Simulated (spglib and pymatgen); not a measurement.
A powder of Ba3TaFe3(SiO7)2 is trigonal.

Simulated powder pattern, Cu Kα, λ = 1.54184 Å (kinematic, ideal powder, no thermal factors, no anomalous dispersion; the 18 strongest lines at most, above 1 %, up to 2θ = 90°):

```tsv
2θ (°)	I/Imax (%)
11.80	15
16.68	15
23.73	29
26.55	45
29.14	100
31.56	16
33.73	14
35.90	13
41.66	22
43.51	12
45.22	13
46.86	15
46.90	13
50.10	9.0
56.15	8.8
56.19	17
57.54	14
60.42	8.2
```

Index the lines and give the lattice centring and cell parameters.

Centring P, a = b = 8.6603 Å, c = 5.3148 Å, α = β = 90.00°, γ = 120.00°. Lines: 11.80° (1 0 -1 0), 16.68° (0001), 23.73° (2 0 -2 0), 26.55° (1 1 -2 1), 29.14° (0 2 -2 1)+(2 0 -2 1), 31.56° (2 1 -3 0), 33.73° (0002), 35.90° (1 2 -3 1)+(2 1 -3 1), 41.66° (0 2 -2 2)+(2 0 -2 2), 43.51° (3 1 -4 0), 45.22° (2 2 -4 1), 46.86° (1 2 -3 2)+(2 1 -3 2), 46.90° (3 1 -4 1)+(1 3 -4 1), 50.10° (3 0 -3 2)+(0 3 -3 2), 56.15° (1 3 -4 2)+(3 1 -4 2), 56.19° (2 3 -5 1)+(3 2 -5 1), 57.54° (2 0 -2 3)+(0 2 -2 3), 60.42° (0 4 -4 2)+(4 0 -4 2). The structure behind the pattern has space group P321 (No. 150); the lines alone need not fix it.

The structure is the DFT-relaxed one (GGA, GGA+U or r2SCAN) of Materials Project entry mp-1190340. (spglib and pymatgen; tolerance 0.01 Å.)
